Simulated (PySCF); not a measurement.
Gas-phase reaction: 3 SnH3F + 3 CF3 + CH = 3 SnF4 + C4H10 (n-butane)

Method: PySCF energies (xtb for GFN2) plus ideal-gas RRHO corrections (1 bar). S°(298 K) at PBE0/def2-TZVP differs from the NASA 1993 table for C4H10 (n-butane) (-9 J/mol/K); whether the harmonic model or the table's entry is off was not settled. † marks an energy on the PBE0/def2-TZVP geometry and frequencies; other levels use their own. Open shells (unrestricted): CF3 (multiplicity 2), CH (multiplicity 2, electronic degeneracy 4); the rest are closed-shell singlets. GFN2 has no spin-polarisation term. Spin-orbit splitting is ignored; it lowers the true energy and changes the entropy of CH. B3LYP is the form with VWN-RPA correlation. Sn: scalar-relativistic def2 core potential, no spin-orbit coupling. SnH3F: computed as isolated molecules; such fragments, hydroxides, amides, oligomers or adducts are transient or little studied in the gas. The harmonic model lacks anharmonicity and excited electronic states, which grow with temperature; levels with a mode under 35 cm⁻¹ are left out. Internal rotation in C4H10 (n-butane) is treated as a harmonic vibration of one conformer, which makes the entropy rough. Warning, spin contamination: CH (B3LYP/def2-TZVP†, PBE0/def2-SVP†, r2SCAN/def2-TZVP†, LDA/def2-TZVP†, ωB97M-V/def2-TZVP†, ωB97X-V/def2-TZVP†).

```tsv
level	ΔE electronic, kJ	ΔH°(298 K), kJ	ΔS°(298 K), J/K	ΔG°(2000 K), kJ
B3LYP/def2-TZVP†	-2030	-1912	-496	-923
GFN2-xTB	-1913	-1782	-405	-966
PBE0/def2-SVP†	-1835	-1717	-496	-728
r2SCAN/def2-TZVP†	-2064	-1946	-496	-957
LDA/def2-TZVP†	-2106	-1988	-496	-999
ωB97M-V/def2-TZVP†	-2100	-1982	-496	-993
ωB97X-V/def2-TZVP†	-2098	-1980	-496	-991
```
ΔH° is lowest at LDA/def2-TZVP† and highest at PBE0/def2-SVP†. No reference value is set beside these.
